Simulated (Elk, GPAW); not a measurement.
A GPAW input for a self-consistent single point of HfNi (P1, 4 atoms in the cell) (DFT PBEsol, plane waves, GPAW PAW datasets PBEsol (made by gpaw-setup)):

```python
from ase import Atoms
from ase.units import GPa
from gpaw import GPAW, PW, FermiDirac

atoms = Atoms(['Hf', 'Hf', 'Ni', 'Ni'],
              cell=[[1.600930, -4.916940, 0.000000],
                    [1.600930, 4.916940, 0.000000],
                    [0.000000, 0.000000, 4.034890]],
              scaled_positions=[[0.859595, 0.139784, 0.745209],
                                [0.146081, 0.861980, 0.249175],
                                [0.576686, 0.408859, 0.755963],
                                [0.417639, 0.589377, 0.249653]],
              pbc=True)

calc = GPAW(mode=PW(850),
            xc='PBEsol',
            kpts={'size': (6, 6, 5), 'gamma': True},
            occupations=FermiDirac(0.1),
            nbands=-12,
            symmetry={'symmorphic': False, 'tolerance': 0.0005},
            maxiter=120,
            txt='-')

atoms.calc = calc

energy = atoms.get_potential_energy()
print('Energy (eV):', round(energy, 6))
forces = atoms.get_forces()
print('Forces (eV/Ang):')
print(forces.round(5))
stress = atoms.get_stress()
print('Stress (GPa, Voigt):', (stress / GPa).round(4))
```

**Question.** Translate this input to Elk.

**Answer.** This is the input that was run; spellings and numerical settings could be chosen otherwise.

```
tasks
  0

xctype
  22

rgkmax
  8.0

gmaxvr
  14.0

nxlo
  2

lorbcnd
  .true.

lmaxi
  3

stype
  3

swidth
  0.00367493

avec
    3.0253192447   -9.2916699712    0.0000000000
    3.0253192447    9.2916699712    0.0000000000
    0.0000000000    0.0000000000    7.6248370430

sppath
  './'

atoms
  2   : nspecies
  'Hf.in'   : spfname
  2   : natoms; atposl, bfcmt below
  0.8595950000  0.1397840000  0.7452090000    0.0 0.0 0.0
  0.1460810000  0.8619800000  0.2491750000    0.0 0.0 0.0
  'Ni.in'   : spfname
  2   : natoms; atposl, bfcmt below
  0.5766860000  0.4088590000  0.7559630000    0.0 0.0 0.0
  0.4176390000  0.5893770000  0.2496530000    0.0 0.0 0.0

ngridk
  6 6 5
```

Basis settings and potentials, where a program has them, do not carry over. This input uses DFT, PBEsol, all-electron FP-LAPW, Elk's shipped species files, APW+lo basis with extra local orbitals.

The starting cell comes from a database of computed structures (which also holds hypothetical and non-ambient phases and stackings), without a prior relaxation at this level. Its atoms were displaced at random from the sites of space group no. 63.
